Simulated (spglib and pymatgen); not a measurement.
Film: Ce(GeAu)2, I4/mmm (No. 139), a = b = 4.4477 Å, c = 10.3956 Å, α = β = γ = 90.00°.

Substrate: MgO, Fm-3m (No. 225), a = b = c = 4.1940 Å, α = β = γ = 90.00°; face (110).

Q: How well do low-index faces of Ce(GeAu)2 match MgO (110)? Give a small common cell within about 3 % in length and 1 % in angle.

A: Several could match; the one computed here: lattice matching after Zur and McGill, cells up to 250 Å², about 3 % in length and 1 % in angle, strain as put on the film; geometry alone, chemistry at the interface ignored.

| film face | film meshes | substrate meshes | area (Å²) | side 1 (Å) | side 2 (Å) | angle (°) | strain 1 (%) | strain 2 (%) |
|---|---|---|---|---|---|---|---|---|
| (001) | 12 | 19 | 236.3 | 9.84 | 24.09 | 85.7 | -1.1 | +0.6 |
| (100) | 4 | 15 | 186.6 | 8.90 | 20.97 | 90.0 | +0.0 | +0.9 |
| (110) | 7 | 18 | 223.9 | 10.27 | 22.39 | 76.7 | -1.2 | -1.0 |
| (101) | 2 | 4 | 49.8 | 5.93 | 8.90 | 70.5 | -2.4 | +1.7 |

MgO: Coordinates from mp-1265 of the Materials Project (computed, not measured).

The structure is the DFT-relaxed one (GGA, GGA+U or r2SCAN) of Materials Project entry mp-1068908. Worked out with spglib and pymatgen to 0.01 Å.
